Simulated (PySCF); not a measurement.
Gas-phase reaction: C3H8O (1-propanol) + 3 C3H4 (allene) ⇌ 6 C2H3 (vinyl) + H2O

Computed with PySCF (xtb for GFN2) and rigid-rotor harmonic-oscillator thermochemistry at 1 bar. 'Table' is the NASA 1993 thermochemical table (part measured, part estimated). † marks an energy on the PBE0/def2-TZVP geometry and frequencies; other levels use their own. Open shells (unrestricted): C2H3 (vinyl) (multiplicity 2); the rest are closed-shell singlets. GFN2 has no spin-polarisation term. The table's entry may be an old estimate for C3H8O (1-propanol), C2H3 (vinyl) (not checked at source).

```
level              ΔH°(298 K), kJ
-----------------  --------------
table                      1239.0
BLYP/def2-TZVP†               [?]
GFN2-xTB                   1600.3
PBE/def2-SVP                  [?]
PBE0/def2-QZVP†            1217.0
PBE0/def2-TZVP                [?]
r2SCAN/def2-TZVP†          1168.7
```

**Question.** Some entries are withheld; supply them.

**Answer.** 
- BLYP/def2-TZVP†, ΔH°(298 K), kJ: 1160.1
- PBE/def2-SVP, ΔH°(298 K), kJ: 1294.7
- PBE0/def2-TZVP, ΔH°(298 K), kJ: 1227.1
